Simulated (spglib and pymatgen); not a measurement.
The cell below is in an arbitrary setting: basis, origin, orientation and order of atoms are not standard.

```
CELL_PARAMETERS angstrom
     -8.74666     0.00000     0.00000
      8.74666     0.00000     8.90738
    -13.11999     7.57483     0.00000
ATOMIC_POSITIONS crystal
  Er 0.60223 0.05638 0.62233
  Er 0.66932 0.55638 0.24427
  Er 0.16932 0.05638 0.62233
  Er 0.10223 0.55638 0.81136
  Er 0.23641 0.55638 0.24427
  Er 0.73641 0.05638 0.05524
  Zn 0.37334 0.55638 0.86530
  Zn 0.93564 0.82270 0.76664
  Zn 0.96531 0.55638 0.56931
  Zn 0.91932 0.80638 0.43330
  Zn 0.84346 0.21388 0.75554
  Zn 0.43564 0.32270 0.09997
  Zn 0.16932 0.05638 0.00131
  Zn 0.51182 0.39888 0.59442
  Zn 0.01182 0.89888 0.27218
  Zn 0.31018 0.71388 0.11106
  Zn 0.46531 0.05638 0.00131
  Zn 0.49518 0.89888 0.27218
  Zn 0.91932 0.30638 0.43330
  Zn 0.40300 0.29006 0.76664
  Zn 0.34346 0.71388 0.59442
  Zn 0.91932 0.80638 0.93330
  Zn 0.52846 0.89888 0.75554
  Zn 0.81018 0.21388 0.27218
  Zn 0.91932 0.30638 0.93330
  Zn 0.66932 0.55638 0.86530
  Zn 0.87334 0.05638 0.29729
  Zn 0.41932 0.30638 0.93330
  Zn 0.02846 0.39888 0.59442
  Zn 0.99518 0.39888 0.11106
  Zn 0.90300 0.79006 0.09997
  Zn 0.32682 0.21388 0.27218
  Zn 0.41932 0.30638 0.43330
  Zn 0.82682 0.71388 0.59442
  Zn 0.41932 0.80638 0.43330
  Zn 0.41932 0.80638 0.93330
```

Task: Find the space group, the conventional cell and the occupied Wyckoff positions.

Result: Hexagonal, point group 6/mmm, Pearson symbol hP36; the primitive cell holds 36 atoms. Sites, in one of the equivalent choices of origin:

Space group P6₃/mmc (No. 194); a = b = 8.747 Å, c = 8.907 Å, α = β = 90.00°, γ = 120.00°

```
atom  site  symmetry       x       y       z
----  ----  --------  ------  ------  ------
Er      6h       mm2  0.1890  0.3781  0.2500
Zn      2a      -3m.  0.0000  0.0000  0.0000
Zn      4f       3m.  0.3333  0.6667  0.0163
Zn      6g     .2/m.  0.5000  0.5000  0.5000
Zn      6h       mm2  0.5680  0.1360  0.2500
Zn     12k       .m.  0.3222  0.1611  0.0925
```

Structure: Materials Project mp-225, relaxed with DFT. Worked out with spglib and pymatgen to 0.01 Å.
